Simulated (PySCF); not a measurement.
Gas-phase reaction: 2 SiF₄.NH₃ + N₂ → 2 SiHF + 3 F₂ + 2 N₂H₂

Method: PySCF energies plus ideal-gas RRHO corrections (1 bar). † marks an energy on the PBE0/def2-TZVP geometry and frequencies; other levels use their own. MP2 freezes the core. 6-31G* has spherical d functions here. All species are closed-shell singlets. B3LYP is the form with VWN-RPA correlation. Adducts (SiF₄.NH₃) have no counterpoise correction, and HF, PBE, BLYP, B3LYP and PBE0 lack dispersion. SiF₄.NH₃, SiHF: computed as isolated molecules; such fragments, hydroxides, amides, oligomers or adducts are transient or little studied in the gas. MP2 isn't extrapolated to the basis-set limit; its ΔH°(298 K) is 3471.8 kJ in def2-SVP and 3595.9 kJ in def2-TZVPP. The harmonic model lacks anharmonicity and excited electronic states, which grow with temperature; levels with a mode under 35 cm⁻¹ are left out. Internal rotation in SiF₄.NH₃ is treated as a harmonic vibration of one conformer, which makes the entropy rough.

```
level              ΔE electronic, kJ  ΔH°(298 K), kJ  ΔS°(298 K), J/K  ΔG°(2500 K), kJ
-----------------  -----------------  --------------  ---------------  ---------------
B3LYP/6-31G*                    3299            3236              646             1744
B3LYP/def2-TZVP†                3371            3311              648             1816
HF/def2-TZVP†                   3635            3574              648             2080
MP2/def2-TZVPP†                 3656            3596              648             2101
r2SCAN/def2-TZVP†               3511            3451              648             1957
LDA/def2-TZVP†                  3517            3456              648             1962
```
ΔH° is lowest at B3LYP/6-31G* and highest at MP2/def2-TZVPP†. No reference value is set beside these.
